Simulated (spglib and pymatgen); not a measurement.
## Ho$_{6}$CoBi$_{2}$: a form to analyse

An unreduced description of a crystal follows.

```yaml
crystal:
  lattice:
    - [-0.69163, 8.09763, -4.52667]
    - [-0.37427, -0.24501, -4.05147]
    - [-7.42163, -4.65172, -3.13395]
  atoms:
    - { symbol: Bi, position: [0.20848, 0.56551, 0.17520] }
    - { symbol: Bi, position: [0.54182, 0.56551, 0.84187] }
    - { symbol: Co, position: [0.87515, 0.06551, 0.50853] }
    - { symbol: Ho, position: [0.10593, 0.33473, 0.50853] }
    - { symbol: Ho, position: [0.48198, 0.45868, 0.50853] }
    - { symbol: Ho, position: [0.26832, 0.27917, 0.90170] }
    - { symbol: Ho, position: [0.64437, 0.02707, 0.27775] }
    - { symbol: Ho, position: [0.87515, 0.33473, 0.73931] }
    - { symbol: Ho, position: [0.87515, 0.45868, 0.11536] }
```

### Question
Determine the space group and list the independent atoms.

### Answer
Hexagonal, point group -6m2, Pearson symbol hP9; the primitive cell holds 9 atoms. Sites, in one of the equivalent choices of origin:

Space group P-62m (No. 189); a = b = 8.362 Å, c = 4.076 Å, α = β = 90.00°, γ = 120.00°

```json
[
 {"atom": "Ho", "site": "3f", "symmetry": "m2m", "x": "0.0000", "y": "0.2308", "z": "0.0000"},
 {"atom": "Ho", "site": "3g", "symmetry": "m2m", "x": "0.3932", "y": "0.3932", "z": "0.5000"},
 {"atom": "Co", "site": "1b", "symmetry": "-62m", "x": "0.0000", "y": "0.0000", "z": "0.5000"},
 {"atom": "Bi", "site": "2c", "symmetry": "-6..", "x": "0.3333", "y": "0.6667", "z": "0.0000"}
]
```

The structure is the DFT-relaxed one (GGA, GGA+U or r2SCAN) of Materials Project entry mp-30922. Analysis: spglib and pymatgen, 0.01 Å.
